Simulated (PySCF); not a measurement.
One ligand Y is varied and pulled off as a radical: Zn(NH2)1–Y. Gas-phase values, no solvent. One relaxed conformer stands for each flexible species; it need not be the lowest. Multiplicities are imposed; where one is given, others were not computed. Strings in code marks are SMILES.

Quantity: electronic energy of homolysis of the metal–ligand bond (relaxed doublet parts, no counterpoise, zero-point or spin–orbit term), in eV. HF references are unrestricted for open shells and restricted for singlets.

Case: F: [Zn(NH2)(F)]. The other species in the difference include [Zn(NH2)] (neutral, multiplicity 2). Geometry of [Zn(NH2)(F)] (neutral, multiplicity 1, Å):

```xyz
5

Zn     0.0200    -0.0233    -0.0096
N     -0.6262    -0.9198     1.4435
H     -1.6508    -0.8635     1.5114
H     -0.2735    -0.5321     2.3283
F      0.7153     0.6592    -1.4577
```

Problem. What is the computed electronic energy of homolysis of the metal–ligand bond (relaxed doublet parts, no counterpoise, zero-point or spin–orbit term) (HF/3-21G // TPSS-D3(BJ)/def2-SVP (PySCF))?

Solution. 4.10 eV.
